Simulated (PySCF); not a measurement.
Gas-phase reaction: (CH3)3Si → CH3SiH + C2H5

Computed with PySCF (xtb for GFN2) and rigid-rotor harmonic-oscillator thermochemistry at 1 bar. S°(298 K) at PBE0/def2-TZVP differs from the NASA 1993 table for C2H5 (+9 J/mol/K); whether the harmonic model or the table's entry is off was not settled. † marks an energy on the PBE0/def2-TZVP geometry and frequencies; other levels use their own. Open shells (unrestricted): (CH3)3Si (multiplicity 2), C2H5 (multiplicity 2); the rest are closed-shell singlets. GFN2 has no spin-polarisation term. (CH3)3Si, CH3SiH: computed as isolated molecules; such fragments, hydroxides, amides, oligomers or adducts are transient or little studied in the gas. The harmonic model lacks anharmonicity and excited electronic states, which grow with temperature; levels with a mode under 35 cm⁻¹ are left out. Internal rotation in (CH3)3Si, CH3SiH, C2H5 is treated as a harmonic vibration of one conformer, which makes the entropy rough.

ΔH° and ΔS° at 298 K: BLYP/def2-TZVP† 265 kJ, 180 J/K; GFN2-xTB 221 kJ, 172 J/K; M06-2X/def2-TZVP† 307 kJ, 180 J/K; PBE0/def2-QZVP† 309 kJ, 180 J/K.

Problem. With the heat capacities included, give log10 K (1 bar) at 500, 600, 800, 1400, 1600 K from BLYP/def2-TZVP†, GFN2-xTB, M06-2X/def2-TZVP†, PBE0/def2-QZVP†.

Solution. 
```json
[
 {"T (K)": "500", "BLYP/def2-TZVP†": "-18.3", "GFN2-xTB": "-14.1", "M06-2X/def2-TZVP†": "-22.7", "PBE0/def2-QZVP†": "-22.9"},
 {"T (K)": "600", "BLYP/def2-TZVP†": "-13.7", "GFN2-xTB": "-10.3", "M06-2X/def2-TZVP†": "-17.3", "PBE0/def2-QZVP†": "-17.5"},
 {"T (K)": "800", "BLYP/def2-TZVP†": "-8.0", "GFN2-xTB": "-5.5", "M06-2X/def2-TZVP†": "-10.7", "PBE0/def2-QZVP†": "-10.9"},
 {"T (K)": "1400", "BLYP/def2-TZVP†": "-0.8", "GFN2-xTB": "0.5", "M06-2X/def2-TZVP†": "-2.3", "PBE0/def2-QZVP†": "-2.4"},
 {"T (K)": "1600", "BLYP/def2-TZVP†": "0.4", "GFN2-xTB": "1.5", "M06-2X/def2-TZVP†": "-1.0", "PBE0/def2-QZVP†": "-1.0"}
]
```
